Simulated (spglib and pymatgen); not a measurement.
```cif
data_Pt6Rh2
_chemical_formula_sum 'Rh2 Pt6'
_space_group_name_H-M_alt 'I4/mmm'
_space_group_IT_number 139
_space_group_name_Hall '-I 4 2'
_cell_length_a 3.91199
_cell_length_b 3.91199
_cell_length_c 7.85693
_cell_angle_alpha 90.000
_cell_angle_beta 90.000
_cell_angle_gamma 90.000
loop_
_atom_site_label
_atom_site_type_symbol
_atom_site_symmetry_multiplicity
_atom_site_Wyckoff_symbol
_atom_site_fract_x
_atom_site_fract_y
_atom_site_fract_z
_atom_site_occupancy
Rh1 Rh 2 a 0.00000 0.00000 0.00000 1
Pt1 Pt 4 d 0.00000 0.50000 0.25000 1
Pt2 Pt 2 b 0.00000 0.00000 0.50000 1
```

**Question.** What layers does a cut along (101) meet, and what is the surface unit cell?

**Answer.** Surface mesh 3.912 Å × 4.805 Å, angle 114.0°, area 17.17 Å². The stacking repeats (up to a lateral shift) every 3.502 Å. Layers (atoms within 0.1 Å grouped), per mesh:

| layer | height (Å) | atoms | gap to next (Å) |
|---|---|---|---|
| 1 | 0.00 | Pt | 0.88 |
| 2 | 0.88 | Rh | 0.88 |
| 3 | 1.75 | Pt | 0.88 |
| 4 | 2.63 | Pt | 0.88 |

Structure: Materials Project mp-974616, relaxed with DFT. Worked out with spglib and pymatgen to 0.01 Å.
